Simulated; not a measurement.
# What SiPb (model cell, started as CsCl type) distorts into, part 2 of 3

Wanted: the energy along a soft mode of SiPb (model cell, started as CsCl type) and the structure at the end.

DFT LDA, scalar-relativistic, plane waves, PAW.

So far, highest frequency on the path or at a solved wavevector (cm⁻¹): step 2 (phonons on a q mesh) 171. Also lowest frequency on the path (cm⁻¹): step 2 -49.0.

The structure was built from a prototype and need not be the compound's stable phase.

### Step 5. Energy along the mode, all amplitudes (two of the runs are shown above)

An imaginary frequency means negative curvature, so the energy should fall and then rise again as anharmonic terms take over.

Numbers from this step:

```
depth at the lowest point sampled  : 7.31 meV/atom
largest atomic shift at that point : 0.32 Å
```

Energy from the parent against largest atomic shift:

| largest atomic shift (Å) | energy from the parent (meV/atom) |
| --- | --- |
| 0.000 | 0 |
| 0.040 | -0.14 |
| 0.080 | -0.592 |
| 0.140 | -1.77 |
| 0.220 | -4.39 |
| 0.320 | -7.31 |
| 0.450 | -6.77 |
| 0.600 | 5.55 |

Displacement at unit largest shift by atom:

| atom | x (Å) | y (Å) | z (Å) | size |
| --- | --- | --- | --- | --- |
| Pb1 | 0.000 | -0.236 | -0.236 | 0.334 |
| Pb2 | 0.000 | 0.236 | 0.236 | 0.334 |
| Si3 | 0.000 | -0.707 | -0.707 | 1.000 |
| Si4 | 0.000 | 0.707 | 0.707 | 1.000 |

The lowest of the steps tried is at 0.32 Å, 7.31 meV/atom below the parent; the bottom of the well need not coincide with a step.

### Step 6. Relaxing from the distorted cell

Starting from the lowest point found, all atoms and the cell are let go, so that strain and other modes of the same symmetry can join in.

Input file input.yaml:

```yaml
crystal:
  lattice:
    - [-3.5460626795, 0.0, 0.0]
    - [0.0, -3.5460626795, -3.5460626795]
    - [0.0, -3.5460626795, 3.5460626795]
  atoms:
    - { symbol: Pb, position: [1.0, 0.5213234656, 0.5] }
    - { symbol: Pb, position: [1.0, 0.9786765344, 1.0] }
    - { symbol: Si, position: [0.5, 0.0638099747, 0.5] }
    - { symbol: Si, position: [0.5, 0.4361900253, 0.0] }
kpoints:
  mp_grid: { grid: [10, 8, 8] }
hamiltonian:
  xc: lda
scf:
  occupations: { method: methfessel_paxton, width: 0.15 }
output:
  forces: true
  stress: true
  eigenvalues: true
relax:
  adjacent_minimum: "off"
  f_tol: 0.002
  max_steps: 120
  cell: { stress_tol: 0.03 }
```

On the command line:

```bash
> dft run input.yaml --threads 4 --pin off --max-ram 7168MiB --backend cpu --events-out ev --progress --plain --runs-dir out
```

Numbers of over 12 decimals in the logs are rounded to 6 here.

The log of the run:

```text
[...]
Crystal: 4 atoms, lattice volume = 89.180 Å³
Basis set: ecut = 420 eV, 1767 PW (Γ)
Bands: 22, of which v1, the nominal top of the filled ones, is band 18 counted from 1 (17 counted from 0)
Symmetry: 8 space group operations
[...]
k-points: 150 of 640
[...]
SCF iter   1: F=—  HF=-24419.895673 eV  |F-HF|=—  |Δ(HF+E_count)|=         —  Δρ=4.83e-3  dr2=1.52e-2  ethr=1.77e-3  ⟨swp⟩=7.9  Hψ=37685  notcnv=0
[...]
SCF iter   7: F=-24419.888243 eV  HF=-24419.888243 eV  |F-HF|=2.64e-9  |Δ(HF+E_count)|=   4.80e-8  S|Δr|=    0.00e0  Δρ=2.72e-6  dr2=6.12e-9  ethr=2.78e-10  ⟨swp⟩=9.4  Hψ=18857  notcnv=0
SCF 1 converged in 7 iterations: F = -24419.888243 eV  dr2 = 6.12e-9
[...]
relax step   1: F+E_penalty+E_count = -24419.88824265 eV  Δ(F+E_penalty+E_count) = +0.000e0 eV  max|allowed force component| = 1.889e-1 eV/Å  Δτ_max = 0.0000 Å  P = +1.129 GPa  Ω = 89.180 Å³  (7 SCF iters, dr2 threshold 1.00e-7 eV, accepted)
Crystal: 4 atoms, lattice volume = 91.296 Å³
Basis set: ecut = 420 eV, 1769 PW (Γ)
Bands: 26, of which v1, the nominal top of the filled ones, is band 18 counted from 1 (17 counted from 0)
[...]
SCF iter   5: F=-24419.922925 eV  HF=-24419.922925 eV  |F-HF|=1.39e-7  |Δ(HF+E_count)|=   8.87e-7  S|Δr|=    0.00e0  Δρ=1.23e-5  dr2=2.59e-7  ethr=1.11e-9  ⟨swp⟩=7.5  Hψ=19302  notcnv=0
SCF 2 converged in 5 iterations: F = -24419.922925 eV  dr2 = 2.59e-7
relax step   2: F+E_penalty+E_count = -24419.92292523 eV  Δ(F+E_penalty+E_count) = -3.468e-2 eV  max|allowed force component| = 1.269e-1 eV/Å  Δτ_max = 0.0893 Å  P = -0.620 GPa  Ω = 91.296 Å³  energy of the carried Pulay correction = -3.545e-4 eV  (5 SCF iters, dr2 threshold 4.00e-7 eV, accepted)
Crystal: 4 atoms, lattice volume = 90.658 Å³
Basis set: ecut = 420 eV, 1773 PW (Γ)
[...]
SCF iter   6: F=-24419.967989 eV  HF=-24419.967989 eV  |F-HF|=8.70e-9  |Δ(HF+E_count)|=   3.70e-8  S|Δr|=    0.00e0  Δρ=4.29e-6  dr2=2.05e-8  ethr=1.11e-9  ⟨swp⟩=6.2  Hψ=17139  notcnv=0
SCF 3 converged in 6 iterations: F = -24419.967989 eV  dr2 = 2.05e-8
relax step   3: F+E_penalty+E_count = -24419.96798904 eV  Δ(F+E_penalty+E_count) = -4.506e-2 eV  max|allowed force component| = 2.053e-1 eV/Å  Δτ_max = 0.0915 Å  P = -0.080 GPa  Ω = 90.658 Å³  energy of the carried Pulay correction = -2.485e-4 eV  (6 SCF iters, dr2 threshold 4.00e-7 eV, accepted)
[... from here on, the SCF cycles and remarks between the steps are left out ...]
relax step   4: F+E_penalty+E_count = -24420.06628040 eV  Δ(F+E_penalty+E_count) = -9.829e-2 eV  max|allowed force component| = 2.771e-1 eV/Å  Δτ_max = 0.0574 Å  P = -0.159 GPa  Ω = 91.839 Å³  energy of the carried Pulay correction = -4.441e-4 eV  (5 SCF iters, dr2 threshold 4.00e-7 eV, accepted)
relax step   5: F+E_penalty+E_count = -24420.18588812 eV  Δ(F+E_penalty+E_count) = -1.196e-1 eV  max|allowed force component| = 4.567e-2 eV/Å  Δτ_max = 0.1022 Å  P = +0.466 GPa  Ω = 93.076 Å³  energy of the carried Pulay correction = -6.464e-4 eV  (6 SCF iters, dr2 threshold 4.00e-7 eV, accepted)
relax step   6: F+E_penalty+E_count = -24420.20167842 eV  Δ(F+E_penalty+E_count) = -1.579e-2 eV  max|allowed force component| = 2.245e-2 eV/Å  Δτ_max = 0.0519 Å  P = -0.135 GPa  Ω = 94.746 Å³  energy of the carried Pulay correction = -9.151e-4 eV  (5 SCF iters, dr2 threshold 4.00e-7 eV, accepted)
relax step   7: F+E_penalty+E_count = -24420.20968541 eV  Δ(F+E_penalty+E_count) = -8.007e-3 eV  max|allowed force component| = 1.999e-1 eV/Å  Δτ_max = 0.0978 Å  P = +0.462 GPa  Ω = 95.827 Å³  energy of the carried Pulay correction = -1.086e-3 eV  (6 SCF iters, dr2 threshold 4.00e-7 eV, accepted)
relax step   8: F+E_penalty+E_count = -24420.23764944 eV  Δ(F+E_penalty+E_count) = -2.796e-2 eV  max|allowed force component| = 2.165e-1 eV/Å  Δτ_max = 0.0204 Å  P = +0.188 GPa  Ω = 96.763 Å³  energy of the carried Pulay correction = -1.233e-3 eV  (5 SCF iters, dr2 threshold 4.00e-7 eV, accepted)
relax step   9: F+E_penalty+E_count = -24420.21718897 eV  Δ(F+E_penalty+E_count) = +2.046e-2 eV  max|allowed force component| = 1.809e-1 eV/Å  Δτ_max = 0.0817 Å  P = -0.887 GPa  Ω = 95.912 Å³  energy of the carried Pulay correction = -1.100e-3 eV  (6 SCF iters, dr2 threshold 4.00e-7 eV, rejected (line search))
relax step  10: F+E_penalty+E_count = -24420.26151396 eV  Δ(F+E_penalty+E_count) = -2.386e-2 eV  max|allowed force component| = 1.360e-2 eV/Å  Δτ_max = 0.0524 Å  P = -0.286 GPa  Ω = 95.986 Å³  energy of the carried Pulay correction = -1.111e-3 eV  (10 SCF iters, accepted)
relax step  11: F+E_penalty+E_count = -24420.26368512 eV  Δ(F+E_penalty+E_count) = -2.171e-3 eV  max|allowed force component| = 1.338e-2 eV/Å  Δτ_max = 0.0201 Å  P = +0.249 GPa  Ω = 94.452 Å³  energy of the carried Pulay correction = -8.682e-4 eV  (5 SCF iters, dr2 threshold 4.00e-7 eV, accepted)
relax step  12: F+E_penalty+E_count = -24420.27235345 eV  Δ(F+E_penalty+E_count) = -8.668e-3 eV  max|allowed force component| = 3.437e-2 eV/Å  Δτ_max = 0.0043 Å  P = +0.043 GPa  Ω = 94.683 Å³  energy of the carried Pulay correction = -9.051e-4 eV  (5 SCF iters, dr2 threshold 4.00e-7 eV, accepted)
relax step  13: F+E_penalty+E_count = -24420.30299001 eV  Δ(F+E_penalty+E_count) = -3.064e-2 eV  max|allowed force component| = 2.475e-1 eV/Å  Δτ_max = 0.0547 Å  P = +1.678 GPa  Ω = 92.537 Å³  energy of the carried Pulay correction = -5.586e-4 eV  (6 SCF iters, dr2 threshold 4.00e-7 eV, accepted)
relax step  14: F+E_penalty+E_count = -24420.38574294 eV  Δ(F+E_penalty+E_count) = -8.275e-2 eV  max|allowed force component| = 2.039e-1 eV/Å  Δτ_max = 0.0633 Å  P = -0.095 GPa  Ω = 93.361 Å³  energy of the carried Pulay correction = -6.927e-4 eV  (6 SCF iters, dr2 threshold 4.00e-7 eV, accepted)
relax step  15: F+E_penalty+E_count = -24420.32399639 eV  Δ(F+E_penalty+E_count) = +6.175e-2 eV  max|allowed force component| = 4.143e-1 eV/Å  Δτ_max = 0.0640 Å  P = +0.613 GPa  Ω = 92.510 Å³  energy of the carried Pulay correction = -5.541e-4 eV  (6 SCF iters, dr2 threshold 4.00e-7 eV, rejected (line search))
relax step  16: F+E_penalty+E_count = -24420.35286374 eV  Δ(F+E_penalty+E_count) = +3.288e-2 eV  max|allowed force component| = 2.909e-1 eV/Å  Δτ_max = 0.0769 Å  P = -0.558 GPa  Ω = 95.046 Å³  energy of the carried Pulay correction = -9.629e-4 eV  (10 SCF iters, rejected (line search))
relax step  17: F+E_penalty+E_count = -24420.40010562 eV  Δ(F+E_penalty+E_count) = -1.436e-2 eV  max|allowed force component| = 4.989e-2 eV/Å  Δτ_max = 0.0300 Å  P = +0.049 GPa  Ω = 93.477 Å³  energy of the carried Pulay correction = -7.113e-4 eV  (10 SCF iters, accepted)
relax step  18: F+E_penalty+E_count = -24420.39670818 eV  Δ(F+E_penalty+E_count) = +3.397e-3 eV  max|allowed force component| = 5.662e-2 eV/Å  Δτ_max = 0.0139 Å  P = -0.285 GPa  Ω = 93.384 Å³  energy of the carried Pulay correction = -6.964e-4 eV  (6 SCF iters, dr2 threshold 4.00e-7 eV, rejected (line search))
relax step  19: F+E_penalty+E_count = -24420.40306275 eV  Δ(F+E_penalty+E_count) = -2.957e-3 eV  max|allowed force component| = 4.744e-3 eV/Å  Δτ_max = 0.0068 Å  P = +0.003 GPa  Ω = 93.372 Å³  energy of the carried Pulay correction = -6.944e-4 eV  (9 SCF iters, accepted)
relax step  20: F+E_penalty+E_count = -24420.40150507 eV  Δ(F+E_penalty+E_count) = +1.558e-3 eV  max|allowed force component| = 2.661e-2 eV/Å  Δτ_max = 0.0009 Å  P = +0.189 GPa  Ω = 93.079 Å³  energy of the carried Pulay correction = -6.468e-4 eV  (6 SCF iters, dr2 threshold 8.23e-8 eV, rejected (line search))
relax step  21: F+E_penalty+E_count = -24420.40343176 eV  Δ(F+E_penalty+E_count) = -3.690e-4 eV  max|allowed force component| = 3.228e-3 eV/Å  Δτ_max = 0.0016 Å  P = -0.059 GPa  Ω = 93.516 Å³  energy of the carried Pulay correction = -7.176e-4 eV  (9 SCF iters, accepted)
relax step  22: F+E_penalty+E_count = -24420.40350462 eV  Δ(F+E_penalty+E_count) = -7.286e-5 eV  max|allowed force component| = 1.908e-3 eV/Å  Δτ_max = 0.0013 Å  P = +0.028 GPa  Ω = 93.464 Å³  energy of the carried Pulay correction = -7.093e-4 eV  (5 SCF iters, dr2 threshold 3.64e-8 eV, accepted)
relax step  23: F+E_penalty+E_count = -24420.40350511 eV  Δ(F+E_penalty+E_count) = -4.882e-7 eV  max|allowed force component| = 2.661e-4 eV/Å  Δτ_max = 0.0002 Å  P = -0.000 GPa  Ω = 93.496 Å³  energy of the carried Pulay correction = -7.144e-4 eV  (4 SCF iters, dr2 threshold 3.54e-9 eV, accepted)
relax step  24: F+E_penalty+E_count = -24420.51835708 eV  Δ(F+E_penalty+E_count) = -1.149e-1 eV  max|allowed force component| = 5.225e-3 eV/Å  Δτ_max = 0.0000 Å  P = +1.570 GPa  Ω = 93.496 Å³  stress off target by 4.02e0 GPa  SCF on the basis re-selected at this cell (its energy is not comparable with the rows above)  (8 SCF iters)
relax step  25: F+E_penalty+E_count = -24420.54183368 eV  Δ(F+E_penalty+E_count) = -2.348e-2 eV  max|allowed force component| = 2.882e-2 eV/Å  Δτ_max = 0.0049 Å  P = +1.132 GPa  Ω = 94.332 Å³  energy of the carried Pulay correction = -1.458e-4 eV  (4 SCF iters, dr2 threshold 4.00e-7 eV, accepted)
relax step  26: F+E_penalty+E_count = -24420.56853485 eV  Δ(F+E_penalty+E_count) = -2.670e-2 eV  max|allowed force component| = 3.561e-4 eV/Å  Δτ_max = 0.0134 Å  P = +0.807 GPa  Ω = 95.289 Å³  energy of the carried Pulay correction = -3.116e-4 eV  (5 SCF iters, dr2 threshold 4.00e-7 eV, accepted)
relax step  27: F+E_penalty+E_count = -24420.59526060 eV  Δ(F+E_penalty+E_count) = -2.673e-2 eV  max|allowed force component| = 1.627e-2 eV/Å  Δτ_max = 0.0148 Å  P = +0.397 GPa  Ω = 96.040 Å³  energy of the carried Pulay correction = -4.418e-4 eV  (5 SCF iters, dr2 threshold 4.00e-7 eV, accepted)
relax step  28: F+E_penalty+E_count = -24420.61001472 eV  Δ(F+E_penalty+E_count) = -1.475e-2 eV  max|allowed force component| = 5.523e-2 eV/Å  Δτ_max = 0.0301 Å  P = -0.208 GPa  Ω = 96.624 Å³  energy of the carried Pulay correction = -5.443e-4 eV  (5 SCF iters, dr2 threshold 4.00e-7 eV, accepted)
relax step  29: F+E_penalty+E_count = -24420.61332635 eV  Δ(F+E_penalty+E_count) = -3.312e-3 eV  max|allowed force component| = 8.985e-3 eV/Å  Δτ_max = 0.0032 Å  P = +0.042 GPa  Ω = 96.276 Å³  energy of the carried Pulay correction = -4.864e-4 eV  (5 SCF iters, dr2 threshold 4.00e-7 eV, accepted)
relax step  30: F+E_penalty+E_count = -24420.61337844 eV  Δ(F+E_penalty+E_count) = -5.209e-5 eV  max|allowed force component| = 1.340e-3 eV/Å  Δτ_max = 0.0011 Å  P = +0.010 GPa  Ω = 96.330 Å³  energy of the carried Pulay correction = -4.957e-4 eV  (4 SCF iters, dr2 threshold 2.75e-8 eV, accepted)
relax step  31: F+E_penalty+E_count = -24420.61516734 eV  Δ(F+E_penalty+E_count) = -1.789e-3 eV  max|allowed force component| = 1.907e-3 eV/Å  Δτ_max = 0.0000 Å  P = +0.027 GPa  Ω = 96.330 Å³  stress off target by 6.70e-2 GPa  SCF on the basis re-selected at this cell (its energy is not comparable with the rows above)  (6 SCF iters)
relax step  32: F+E_penalty+E_count = -24420.61520074 eV  Δ(F+E_penalty+E_count) = -3.340e-5 eV  max|allowed force component| = 1.091e-3 eV/Å  Δτ_max = 0.0014 Å  P = +0.003 GPa  Ω = 96.352 Å³  energy of the carried Pulay correction = -4.971e-6 eV  (5 SCF iters, dr2 threshold 1.12e-8 eV, accepted)
[...]
SCF iter   5: F=-24420.615205 eV  HF=-24420.615205 eV  |F-HF|=1.82e-11  |Δ(HF+E_count)|=  1.82e-11  S|Δr|=    0.00e0  Δρ=6.03e-8  dr2=8.90e-12  ethr=1.00e-12  ⟨swp⟩=6.3  Hψ=20679  notcnv=0
SCF 33 converged in 5 iterations: F = -24420.615205 eV  dr2 = 8.90e-12
relax step  33: F+E_penalty+E_count = -24420.61520528 eV  Δ(F+E_penalty+E_count) = -4.536e-6 eV  max|allowed force component| = 1.092e-3 eV/Å  Δτ_max = 0.0000 Å  P = +0.003 GPa  Ω = 96.352 Å³  stress off target by 1.37e-2 GPa  SCF on the basis re-selected at this cell (its energy is not comparable with the rows above)  (5 SCF iters)
[...]
SCF converged after 5 iterations
[...]
Free energy (F): -24420.615205 eV
[...]
Internal energy: -24420.616286 eV  (E = F + TS)
E sigma→0 (E₀):  -24420.615475 eV
Entropy (-TS):   0.001081 eV (0.270 meV/atom)
Fermi energy:    9.442481 eV
Step filling:    the computed levels leave a gap of 0.0000 eV = 0.0 smearing widths at the electron count; against every level under it full and every level over it empty, smearing changes F+E_penalty+E_count by +0.170 meV and its σ→0 estimate by -0.100 meV
[...]
--- Forces (eV/Å), atoms counted from 1 ---
  atom   1  Pb     0.00000000     0.00109194     0.00109194
  atom   2  Pb    -0.00000000    -0.00109194    -0.00109194
  atom   3  Si    -0.00000000    -0.00078793    -0.00078793
  atom   4  Si     0.00000000     0.00078793     0.00078793
  max |Σ_I F_I| component: 0.00e0 eV/Å
--- Stress (GPa, compression-positive) ---
        0.013687       0.000000      -0.000000
        0.000000      -0.003003      -0.005222
       -0.000000      -0.005222      -0.003003
  P = ⅓ Tr σ = 0.0026 GPa (0.026 kbar)
--- Band table (eV; the first three rows and the last of 150) ---
  k-point 0: bands = [... 14 lower, 7.7052, 7.9213, 8.8879, 10.4701, 10.6350, 11.2704, 11.3383, 12.9495, ... 4 higher]
  k-point 1: bands = [... 14 lower, 8.1067, 8.4947, 8.9774, 9.1269, 10.8209, 11.4964, 11.7009, 12.6406, ... 4 higher]
  k-point 2: bands = [... 14 lower, 6.9598, 7.7529, 8.6526, 9.6767, 10.9710, 11.3398, 12.1610, 13.6107, ... 4 higher]
  k-point 149: bands = [... 14 lower, 5.3963, 5.3963, 6.1031, 6.1031, 10.0547, 10.0547, 11.0191, 11.0191, ... 4 higher]
--- Relaxed structure (30 steps of the walk, 25 accepted, 3 SCFs on fresh bases) ---
  F+E_penalty+E_count = -24420.61520528 eV   max|allowed force component| = 1.092e-3 eV/Å   (the final SCF, on the basis selected at the relaxed cell)
  cell:  # Å, volume = 96.3517 Å³
    - [-3.748008, 0, 0]
    - [0, -5.021651, -5.021651]
    - [0, -2.559661, 2.559661]
  atoms:
    - { symbol: Pb, position: [1.0, 0.553083, 0.5] }
    - { symbol: Pb, position: [1.0, 0.946917, 1.0] }
    - { symbol: Si, position: [0.5, 0.141905, 0.500000] }
    - { symbol: Si, position: [0.5, 0.358095, 0.0] }
```

Elapsed: 3.2 min, on 4 threads of Arm Neoverse V1, shared host; peak memory 0.61 GiB; 12 min of CPU time.

Step by step (22 of 33):

| step | energy less that of the first step (eV) | largest force component (eV/Å) | pressure (GPa) | volume (Å³) |
| --- | --- | --- | --- | --- |
| 1 | 0.0000 | 0.1889 | 1.13 | 89.18 |
| 3 | -0.0797 | 0.2053 | -0.08 | 90.66 |
| 4 | -0.1780 | 0.2771 | -0.16 | 91.84 |
| 6 | -0.3134 | 0.0225 | -0.14 | 94.75 |
| 7 | -0.3214 | 0.1999 | 0.46 | 95.83 |
| 9 | -0.3289 | 0.1809 | -0.89 | 95.91 |
| 10 | -0.3733 | 0.0136 | -0.29 | 95.99 |
| 12 | -0.3841 | 0.0344 | 0.04 | 94.68 |
| 13 | -0.4147 | 0.2475 | 1.68 | 92.54 |
| 15 | -0.4358 | 0.4143 | 0.61 | 92.51 |
| 16 | -0.4646 | 0.2909 | -0.56 | 95.05 |
| 18 | -0.5085 | 0.0566 | -0.28 | 93.38 |
| 19 | -0.5148 | 0.0047 | 0.00 | 93.37 |
| 21 | -0.5152 | 0.0032 | -0.06 | 93.52 |
| 22 | -0.5153 | 0.0019 | 0.03 | 93.46 |
| 24* | -0.6301 | 0.0052 | 1.57 | 93.50 |
| 25 | -0.6536 | 0.0288 | 1.13 | 94.33 |
| 27 | -0.7070 | 0.0163 | 0.40 | 96.04 |
| 28 | -0.7218 | 0.0552 | -0.21 | 96.62 |
| 30 | -0.7251 | 0.0013 | 0.01 | 96.33 |
| 31* | -0.7269 | 0.0019 | 0.03 | 96.33 |
| 33* | -0.7270 | 0.0011 | 0.00 | 96.35 |

Relaxation steps marked * repeat the geometry before them on a plane-wave basis chosen anew for their cell, so energy and pressure can jump there. Other such steps can lie between the rows shown. Relaxation steps 9, 15, 16, 18, 20 were tried and not accepted.

Forces are held to the 8 operations that the run works with; a distortion that breaks them can't arise in this run.

| cell as run | before | after | change |
| --- | --- | --- | --- |
| a (Å) | 3.546 | 3.748 | +5.7 % |
| b (Å) | 5.015 | 7.102 | +41.6 % |
| c (Å) | 5.015 | 3.620 | -27.8 % |
| volume (Å³/atom) | 22.30 | 24.09 | +8.0 % |

The atoms that moved most (Å, as changes of fractional coordinates times the final cell):

| atom | dx | dy | dz | length |
| --- | --- | --- | --- | --- |
| Si4 | 0.000 | 0.392 | 0.392 | 0.555 |
| Si3 | 0.000 | -0.392 | -0.392 | 0.555 |
| Pb2 | 0.000 | 0.159 | 0.159 | 0.226 |
| Pb1 | 0.000 | -0.159 | -0.159 | 0.226 |

Final coordinates:

```xyz
4
Lattice="-3.7480 0.0000 0.0000 0.0000 -5.0217 -5.0217 0.0000 -2.5597 2.5597" Properties=species:S:1:pos:R:3 pbc="T T T"
Pb   -3.7480   -4.0572   -1.4976
Pb   -3.7480   -7.3147   -2.1954
Si   -1.8740   -1.9924    0.5672
Si   -1.8740   -1.7982   -1.7982
```

This step gave:

```yaml
pressure: 0.002561 GPa
volume_per_atom: 24.09 Å³
```

The distorted start has space group Pmma; the relaxation ends in Pmma.

### Step 7. The new phase in its own primitive cell

The relaxed structure is symmetrised, reduced to its primitive cell and relaxed tightly, as its phonons need.

input.yaml, the sections that differ from step 6:

```yaml
crystal:
  lattice:
    - [3.6199067011, 0.0, 0.0]
    - [0.0, 3.7480079354, 0.0]
    - [0.0, 0.0, 7.1016868467]
  atoms:
    - { symbol: Pb, position: [0.25, 0.0, 0.3030827539] }
    - { symbol: Pb, position: [0.75, 0.0, 0.6969172461] }
    - { symbol: Si, position: [0.25, 0.5, 0.8919052296] }
    - { symbol: Si, position: [0.75, 0.5, 0.1080947704] }
kpoints:
  mp_grid: { grid: [10, 10, 6] }
relax:
  adjacent_minimum: "off"
  f_tol: 0.001
  max_steps: 60
  cell: { stress_tol: 0.01 }
# hamiltonian, scf, output: as in step 6
```

The log of the run:

```text
[...]
Crystal: 4 atoms, lattice volume = 96.352 Å³
Basis set: ecut = 420 eV, 1875 PW (Γ)
Bands: 22, of which v1, the nominal top of the filled ones, is band 18 counted from 1 (17 counted from 0)
Symmetry: 8 space group operations
[...]
k-points: 144 of 600
[...]
--- Relaxed structure (6 steps of the walk, 6 accepted, 1 SCFs on fresh bases) ---
[...]
cell:  # Å, volume = 96.5903 Å³
    - [3.593965, 0.0, 0.0]
    - [0.0, 3.773055, 0.0]
    - [0.0, 0.0, 7.123060]
  atoms:
    - { symbol: Pb, position: [0.25, 0.0, 0.304028] }
    - { symbol: Pb, position: [0.75, 0.0, 0.695972] }
    - { symbol: Si, position: [0.25, 0.5, 0.891525] }
    - { symbol: Si, position: [0.75, 0.5, 0.108475] }
[key lines of the parts left out:]
SCF converged after 5 iterations
Free energy (F): -24420.615946 eV
Fermi energy:    9.314583 eV
P = ⅓ Tr σ = -0.0012 GPa (-0.012 kbar)
```

Wall time 36 s (4 threads); peak memory 0.6 GiB.

Relaxation path:

| step | energy less that of the first step (eV) | largest force component (eV/Å) | pressure (GPa) | volume (Å³) |
| --- | --- | --- | --- | --- |
| 1 | 0.0000 | 0.0556 | 0.00 | 96.35 |
| 2 | -0.0020 | 0.0499 | 0.12 | 96.26 |
| 3 | -0.0027 | 0.0092 | -0.01 | 96.55 |
| 4 | -0.0028 | 0.0062 | 0.00 | 96.58 |
| 5 | -0.0028 | 0.0012 | 0.01 | 96.57 |
| 6 | -0.0028 | 0.0002 | 0.00 | 96.59 |
| 7* | -0.0028 | 0.0002 | 0.00 | 96.59 |

Relaxation steps marked * repeat the geometry before them on a plane-wave basis chosen anew for their cell, so energy and pressure can jump there.

The run keeps the 8 symmetry operations that it works with, so distortions that break them were not tested.

| conventional cell, symmetrised | before | after | change |
| --- | --- | --- | --- |
| a (Å) | 3.620 | 3.594 | -0.7 % |
| b (Å) | 3.748 | 3.773 | +0.7 % |
| c (Å) | 7.102 | 7.123 | +0.3 % |
| volume (Å³/atom) | 24.09 | 24.15 | +0.2 % |

Final coordinates:

```cif
data_structure
_symmetry_space_group_name_H-M 'P 1'
_symmetry_Int_Tables_number 1
_cell_length_a 3.5940
_cell_length_b 3.7731
_cell_length_c 7.1231
_cell_angle_alpha 90.000
_cell_angle_beta 90.000
_cell_angle_gamma 90.000
_cell_volume 96.59
loop_
_atom_site_label
_atom_site_type_symbol
_atom_site_fract_x
_atom_site_fract_y
_atom_site_fract_z
_atom_site_occupancy
Pb1 Pb 0.25000 0.00000 0.30403 1
Pb2 Pb 0.75000 0.00000 0.69597 1
Si3 Si 0.25000 0.50000 0.89152 1
Si4 Si 0.75000 0.50000 0.10848 1
```

This step gave:

| Property | Result |
| --- | --- |
| pressure | -0.001207 GPa |
| volume per atom | 24.15 Å³ |

The largest force component left is 0.19 meV/Å and the pressure is -0.001 GPa, within the tolerances set. The cell now holds 24.15 Å³/atom.

(Continued in part 3 of 3.)

[Logs are printed without paths, hosts, clocks, repeated set-up lines and the standing remarks that a program may print on its own settings, such as how far it seeks lower states.]

[Hosts, paths, dates, database ids (printed as entryN), source tags and the programs' standing remarks are cut or masked in the printed files.]
